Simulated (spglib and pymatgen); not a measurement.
```yaml
crystal:
  lattice:
    - [5.43944, 0.00000, 0.00000]
    - [-2.71972, 4.71069, 0.00000]
    - [0.00000, 0.00000, 4.27702]
  atoms:
    - { symbol: Tc, position: [0.33333, 0.66667, 0.75000] }
    - { symbol: Tc, position: [0.66667, 0.33333, 0.25000] }
    - { symbol: Ru, position: [0.16751, 0.33503, 0.25000] }
    - { symbol: Ru, position: [0.83249, 0.66497, 0.75000] }
    - { symbol: Ru, position: [0.83249, 0.16751, 0.75000] }
    - { symbol: Ru, position: [0.16751, 0.83249, 0.25000] }
    - { symbol: Ru, position: [0.66497, 0.83249, 0.25000] }
    - { symbol: Ru, position: [0.33503, 0.16751, 0.75000] }
```

**Question.** Give the reciprocal lattice vectors (with 2π) and the volume of the Brillouin zone.

**Answer.** rows in 1/Å:
```
1.1551  0.6669  0.0000
0.0000  1.3338  0.0000
0.0000  0.0000  1.4691
```

Zone volume 2.263 Å⁻³.

**Question.** Reduce the Γ-centred 5×5×5 Monkhorst–Pack mesh by symmetry and time reversal: how many points are left?

**Answer.** 15 of 125.

Coordinates from mp-867356 of the Materials Project (computed, not measured). (spglib and pymatgen; tolerance 0.01 Å.)
